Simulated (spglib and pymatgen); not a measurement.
A powder of LuTc$_{2}$ is hexagonal.

Simulated powder pattern, Cu Kα, λ = 1.54184 Å (kinematic, ideal powder, no thermal factors, no anomalous dispersion; the 18 strongest lines at most, above 1 %, up to 2θ = 90°):

| 2θ (°) | I/Imax (%) |
|---|---|
| 33.88 | 49 |
| 36.60 | 90 |
| 39.32 | 13 |
| 39.85 | 100 |
| 40.71 | 66 |
| 41.41 | 12 |
| 46.10 | 6.3 |
| 56.44 | 6.8 |
| 60.62 | 9.4 |
| 62.41 | 34 |
| 64.65 | 24 |
| 67.48 | 31 |
| 71.29 | 25 |
| 77.69 | 6.7 |
| 77.81 | 9.8 |
| 82.90 | 17 |
| 85.48 | 7.7 |
| 85.94 | 8.1 |

What lattice and cell parameters give these lines?

Centring P, a = 5.2916 Å, b = 5.2916 Å, c = 8.7223 Å, α = 90.00°, β = 90.00°, γ = 120.00°. Lines: 33.88° (1 1 -2 0), 36.60° (1 0 -1 3), 39.32° (2 0 -2 0), 39.85° (1 1 -2 2), 40.71° (2 0 -2 1), 41.41° (0004), 46.10° (1 0 -1 4), 56.44° (1 0 -1 5), 60.62° (3 0 -3 0), 62.41° (2 1 -3 3), 64.65° (3 0 -3 2), 67.48° (2 0 -2 5), 71.29° (2 2 -4 0), 77.69° (2 1 -3 5), 77.81° (2 0 -2 6), 82.90° (3 1 -4 3), 85.48° (4 0 -4 1), 85.94° (2 2 -4 4). The structure behind the pattern has space group P6₃/mmc (No. 194); the lines alone need not fix it.

Coordinates from mp-1095487 of the Materials Project (computed, not measured). (spglib and pymatgen; tolerance 0.01 Å.)
